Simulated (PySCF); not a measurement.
Gas-phase reaction: 2 GeF₂ + Ge₂H₆ = 3 GeH₂ + GeF₄

Method: PySCF energies plus ideal-gas RRHO corrections (1 bar). † marks an energy on the PBE0/def2-TZVP geometry and frequencies; other levels use their own. 6-31G* has spherical d functions here. All species are closed-shell singlets. B3LYP is the form with VWN-RPA correlation. Ge: all electrons, no relativistic terms. GeH₂: computed as isolated molecules; such fragments, hydroxides, amides, oligomers or adducts are transient or little studied in the gas. The harmonic model lacks anharmonicity and excited electronic states, which grow with temperature; levels with a mode under 35 cm⁻¹ are left out. Internal rotation in Ge₂H₆ is treated as a harmonic vibration of one conformer, which makes the entropy rough.

ΔH° and ΔS° at 298 K: B3LYP/6-31G* 446 kJ, 122 J/K; B3LYP/def2-TZVP† 461 kJ, 122 J/K; BLYP/def2-TZVP† 469 kJ, 122 J/K.

### Question
With the heat capacities included, give log10 K (1 bar) at 600, 1000, 1600, 1800, 2000 K from B3LYP/6-31G*, B3LYP/def2-TZVP†, BLYP/def2-TZVP†.

### Answer
```
T (K)  B3LYP/6-31G*  B3LYP/def2-TZVP†  BLYP/def2-TZVP†
-----  ------------  ----------------  ---------------
600           -32.5             -33.7            -34.4
1000          -17.0             -17.8            -18.2
1600           -8.4              -8.9             -9.1
1800           -6.8              -7.2             -7.5
2000           -5.6              -5.9             -6.1
```
